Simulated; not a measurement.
# TiO2 (C2/m): the dielectric response by several routes

How strongly does TiO2 (C2/m) screen? Routes: perturbation theory, a sum over states and the RPA step of G0W0.

Method: linear response on LDA, plane waves, PAW.

Most raw output is cut from this account.

## (1) The starting structure

The structure is monoclinic, space group C2/m (No. 12). Conventional cell: a = 12.307 Å, b = 3.767 Å, c = 6.616 Å, α = 90.00°, β = 106.95°, γ = 90.00°. Ti has 5 O at 1.78 to 2.03 Å nearest. Nearest to Ti lie 6 O at 1.86 to 2.16 Å. Nearest to O lie 3 Ti at 1.86 to 2.16 Å. Nearest to O lie 3 Ti at 1.94 to 2.03 Å. O has 2 Ti at 1.78 to 1.87 Å nearest. O has 3 Ti at 1.96 to 2.16 Å nearest. Farther neighbours and most contacts between anions are not listed.

The cell and positions are those that the Materials Project relaxed with its own functionals (PBE, PBE+U or r2SCAN), kept fixed. This is not the form that TiO2 usually takes at ambient conditions.

## (2) Response to a homogeneous field

ε∞ sets how strongly the crystal screens. Perturbation theory gives it with local fields and without a sum over empty bands.

This step: dielectric response by perturbation theory, LDA, plane waves, PAW; PAW set soft_1.

The input, input.yaml:

```yaml
crystal:
  lattice:
    - [6.1535771931, -1.8834685, 0.0]
    - [6.1535771931, 1.8834685, 0.0]
    - [-1.9283261078, 0.0, 6.3289668713]
  atoms:
    - { symbol: Ti, position: [0.804714, 0.804714, 0.716238] }
    - { symbol: Ti, position: [0.099929, 0.099929, 0.710398] }
    - { symbol: Ti, position: [0.195286, 0.195286, 0.283762] }
    - { symbol: Ti, position: [0.900071, 0.900071, 0.289602] }
    - { symbol: O, position: [0.0583525, 0.0583525, 0.369979] }
    - { symbol: O, position: [0.638069, 0.638069, 0.706603] }
    - { symbol: O, position: [0.1328115, 0.1328115, 0.004709] }
    - { symbol: O, position: [0.9416475, 0.9416475, 0.630021] }
    - { symbol: O, position: [0.7365115, 0.7365115, 0.3475] }
    - { symbol: O, position: [0.8671885, 0.8671885, 0.995291] }
    - { symbol: O, position: [0.2634885, 0.2634885, 0.6525] }
    - { symbol: O, position: [0.361931, 0.361931, 0.293397] }
kpoints:
  mp_grid: { grid: [6, 6, 4] }
hamiltonian:
  xc: lda
  pseudopotentials: { kind: paw, paw: { folder: soft_1 }, xc_functional: pbe }
scf:
  occupations: { method: fixed }
dielectric: {}
```

Launch:

```sh
$ dft run input.yaml --threads 3 --pin off --max-ram 92160MiB --backend cuda --events-out ev --progress --plain --runs-dir out --devices 1 --max-vram 13GiB
```

It took 77 s on 1 × NVIDIA H100 80GB HBM3 (shared by 6 runs) with 3 threads of AMD EPYC 7R13 (Zen 3), shared host; peak memory 3.6 GiB; 2.9 min of CPU time.

Numbers from this step:

```yaml
stated_error_of_eps_infinity: 0.032
```

One over ε∞ averages 0.16, under the quarter of exact exchange in PBE0, which by this rule of thumb may open the gap too far.

High-frequency dielectric tensor:

```
6.03 0.00 0.09
0.00 6.25 0.00
0.09 0.00 6.29
```

Born effective charge (e), principal values of the symmetric part by kind of site:

```csv
atom,atoms with these values,low,middle,high,mean
Ti1,2,5.50,5.52,6.23,5.75
Ti2,2,5.21,6.42,6.72,6.12
O5,2,-5.63,-2.80,-0.99,-3.14
O6,2,-5.37,-2.61,-1.18,-3.06
O7,2,-6.28,-0.98,-0.89,-2.71
O9,2,-4.58,-2.30,-2.00,-2.96
```

In full for Ti1:

```
 5.89  0.00 -0.52
 0.00  5.50  0.00
-0.19  0.00  5.86
```

## (3) Independent-particle spectrum

The independent-particle spectrum shows where the oscillator strength lies, before excitons and local fields.

This step: independent-particle optics on LDA, plane waves, PAW; PAW set soft_1.

input.yaml, as its differences from that of step 2:

```diff
@@ -25,2 +25,4 @@
   occupations: { method: fixed }
-dielectric: {}
+  n_extra_bands: 100
+output:
+  optics: { e_range: [0, 25], de: 0.1, sigma: 0.2 }
```

Wall time 1.9 min (1 × NVIDIA H100 80GB HBM3 (shared by 6 runs) with 3 threads); peak memory 3.9 GiB.

Numbers from this step:

| Property | Result |
| --- | --- |
| ε∞ without local fields (xx, yy, zz) | 6.360, 6.476, 6.858 |
| electrons in the f-sum (xx, yy, zz) | 61.05, 61.12, 60.95 |
| bands in the explicit sum (the static value is completed to all bands) | 148 |

The sum gives ε∞ = 6.36, 6.48 and 6.86 without local fields.

Independent particles, no local fields, Gaussian width 0.2 eV. Table of ε₂ by photon energy; read off at these points:

```csv
photon energy (eV),xx,yy,zz
2.00,0,0,0
2.50,3.2e-4,0.0212,8.1e-5
3.00,1.10,3.09,0.676
3.50,7.93,8.47,8.20
3.80,9.50,8.32,12.8
4.00,9.28,7.94,13.7
4.20,8.92,7.64,15.2
4.50,7.45,8.44,12.4
4.60,6.74,8.68,10.2
5.00,6.94,7.27,4.50
5.50,4.58,5.40,4.76
6.00,4.22,4.79,5.08
6.50,6.34,5.16,6.02
7.00,6.68,5.35,5.63
7.40,8.49,4.96,6.34
7.50,8.15,4.99,6.72
8.00,4.80,4.57,5.15
8.50,3.83,3.73,3.77
9.00,2.72,2.75,2.58
9.50,2.00,1.79,1.68
10.00,1.49,1.41,1.26
10.50,0.988,1.20,1.14
11.00,0.658,1.14,0.925
11.50,0.688,1.04,0.692
12.00,1.23,1.02,0.670
12.50,0.862,0.910,0.856
13.00,0.799,0.917,1.17
13.50,0.971,0.996,1.16
14.00,1.01,1.01,1.05
14.50,1.03,0.943,1.02
15.00,1.10,0.908,1.10
15.50,1.10,0.881,0.856
16.00,1.03,1.08,0.936
16.50,1.04,1.10,1.18
17.00,1.18,1.18,1.22
17.50,1.16,1.28,1.14
18.00,1.20,1.34,1.22
18.50,1.38,1.39,1.44
19.00,1.39,1.31,1.68
19.50,1.44,1.38,1.48
19.70,1.53,1.56,1.39
20.00,1.45,1.84,1.42
20.50,1.22,1.46,1.24
21.00,1.28,1.33,1.10
21.50,1.08,1.07,1.11
22.00,0.959,0.908,1.05
22.50,0.896,0.749,0.982
23.00,0.806,0.736,0.830
23.50,0.836,0.838,0.821
24.00,0.808,0.754,0.751
24.50,0.687,0.789,0.677
25.00,0.626,0.699,0.576
```

The loss function has structure finer than the step of the table below, so its rows give means over 1 eV, whole bins alone (the curve runs from 0 to 25 eV). Peaks (eV: height): xx 11.1: 1.59, 12.4: 0.915; yy 11.6: 0.896, 22.4: 1.04, 24.7: 0.916; zz 11.5: 1.37.

Independent particles, no local fields, Gaussian width 0.2 eV. Table of loss function by photon energy; means over each step:

```csv
photon energy (eV),xx,yy,zz
2,0,1.6e-5,0
3,0.0123,0.0219,0.00822
4,0.0758,0.0788,0.0520
5,0.140,0.130,0.173
6,0.147,0.180,0.158
7,0.126,0.187,0.162
8,0.172,0.217,0.175
9,0.273,0.314,0.267
10,0.485,0.639,0.581
11,1.20,0.860,1.07
12,0.749,0.810,0.890
13,0.670,0.631,0.540
14,0.530,0.565,0.599
15,0.505,0.500,0.579
16,0.502,0.408,0.444
17,0.466,0.417,0.468
18,0.459,0.444,0.436
19,0.503,0.487,0.481
20,0.599,0.492,0.627
21,0.710,0.739,0.762
22,0.866,0.975,0.827
23,0.900,0.866,0.970
24,0.954,0.845,1.05
```

Independent particles, no local fields, Gaussian width 0.2 eV. Table of ε₁ by photon energy:

```csv
photon energy (eV),xx,yy,zz
0,6.31,6.43,6.81
1,6.53,6.67,7.06
2,7.40,7.71,8.07
3,11.6,12.3,12.7
4,6.06,5.73,8.56
5,2.96,1.82,-0.519
6,3.77,1.79,2.80
7,2.36,0.837,1.56
8,-1.69,-0.317,-1.67
9,-1.52,-1.21,-1.79
10,-1.02,-0.437,-0.678
11,-0.0955,0.223,-0.160
12,0.702,0.529,0.594
13,0.769,0.811,0.938
14,0.934,0.874,0.738
15,0.992,0.969,0.764
16,0.983,1.22,1.16
17,1.05,1.16,1.03
18,1.09,1.11,1.16
19,0.889,0.933,0.904
20,0.554,0.788,0.611
21,0.475,0.279,0.463
22,0.430,0.308,0.399
23,0.523,0.596,0.395
24,0.472,0.552,0.407
25,0.472,0.576,0.425
```

## (4) RPA screening from the G0W0 run

G0W0 replaces the xc potential by the self-energy, built once from these orbitals. Only a window of levels is corrected, while the sums run over the empty bands that the input names. This step takes PAW set soft_1 files.

This step: G0W0 on LDA, plane waves, PAW; PAW set soft_1.

input.yaml, as its differences from that of step 3:

```diff
@@ -19,3 +19,3 @@
 kpoints:
-  mp_grid: { grid: [6, 6, 4] }
+  mp_grid: { grid: [4, 4, 2] }
 hamiltonian:
@@ -25,4 +25,7 @@
   occupations: { method: fixed }
-  n_extra_bands: 100
-output:
-  optics: { e_range: [0, 25], de: 0.1, sigma: 0.2 }
+gw:
+  n_empty_bands: 804
+  ecut_chi: 180.0
+  qp_bands: [v4, c4]
+  qp_kpoints: band_edges
+  screening: { model: contour_deformation }
```

Elapsed: 93 s, on 1 × NVIDIA H100 80GB HBM3 (shared by 6 runs) with 3 threads; peak memory 3.1 GiB.

Numbers from this step:

```
bands summed                                 : 852
RPA ε∞ on this mesh (eigenvalues)            : 5.870, 6.107, 6.237
plane waves in the screening matrix          : 797
G0W0 gap on the mesh                         : 4.381 eV
k of the valence top                         : 0.25, -0.25, -0.5
k of the conduction bottom                   : 0, 0, 0
starting gap on the mesh                     : 2.669 eV
least direct G0W0 gap on the computed points : 4.583 eV
```

The gap on the mesh goes from 2.67 eV to 4.38 eV, a correction of +1.71 eV. Between the two edge states, bare exchange in place of the xc potential would open the gap by 13.05 eV, and correlation takes back 11.34 eV.

Mean over the mesh in bins of 0.25 1/Å. Table of static inverse dielectric function, diagonal by length of q+G:

```csv
length of q+G (Å⁻¹),"static inverse dielectric function, diagonal"
0.27,0.187
0.52,0.233
0.75,0.287
1.02,0.365
1.28,0.440
1.51,0.504
1.75,0.568
2.00,0.625
2.25,0.677
2.51,0.723
2.75,0.758
3.00,0.790
3.25,0.817
3.50,0.839
3.76,0.858
4.00,0.874
4.25,0.888
4.50,0.901
4.75,0.913
5.01,0.923
5.25,0.933
5.50,0.941
5.75,0.949
6.00,0.956
6.26,0.962
6.50,0.968
6.75,0.972
```

## (5) The values together

Times are wall times on 1 × NVIDIA H100 80GB HBM3 (shared by 6 runs) with 3 threads of AMD EPYC 7R13 (Zen 3), shared host, good to a factor of about two.

```csv
method,mesh,"ε∞, low",middle,high,mean,time
perturbation theory (local fields and xc kernel),6×6×4 (response on 144 points),6.00,6.25,6.32,6.19,77 s
sum over states (no local fields),6×6×4,6.36,6.48,6.86,6.56,1.9 min
"RPA with local fields, on the GW mesh",4×4×2,5.87,6.11,6.24,6.07,93 s
```

## (6) Results

```json
{
  "perturbation theory (local fields and xc kernel)": "6.00, 6.25, 6.32",
  "sum over states (no local fields)": "6.36, 6.48, 6.86",
  "RPA with local fields, on the GW mesh": "5.87, 6.11, 6.24"
}
```

**Reading.** Mean Born effective charge: Ti1 5.75, Ti2 6.12, O5 -3.14, O6 -3.06, O7 -2.71, O9 -2.96 e. The most distinct maxima of the ε₂ (xx) lie at 3.8 and 7.4 eV, the highest at 3.8 eV. The most distinct maxima of the loss function (xx) lie at 11.1 and 12.4 eV, the highest at 11.1 eV. The sum without local fields gives 6.56 in the mean against 6.19 by perturbation theory; local fields lower ε∞ and the xc kernel gives part of it back, though the sum also carries the error of its own mesh. The RPA values on the 4×4×2 mesh average 0.98 times those of perturbation theory (means 6.07 and 6.19). Without the xc kernel RPA should lie a little lower, and the mean does, by little. LDA usually puts the gap too low, which tends to raise ε∞. Ions are clamped, so the lattice part of the static constant is not in these numbers.

[Paths, hosts, dates, memory and timing lines, banners, echoed tables and standing remarks are left out of the program output.]

[Logs are printed without paths, hosts, clocks, repeated set-up lines and the standing remarks that a program may print on its own settings, such as how far it seeks lower states.]

[Runs of the session that timed out or met a known fault of the program may be left out.]

[Cells called generated may have been cut or substituted from an entry of the Crystallography Open Database or the Materials Project.]

[Hosts, paths, dates, database ids (printed as entryN), source tags and the programs' standing remarks are cut or masked in the printed files.]
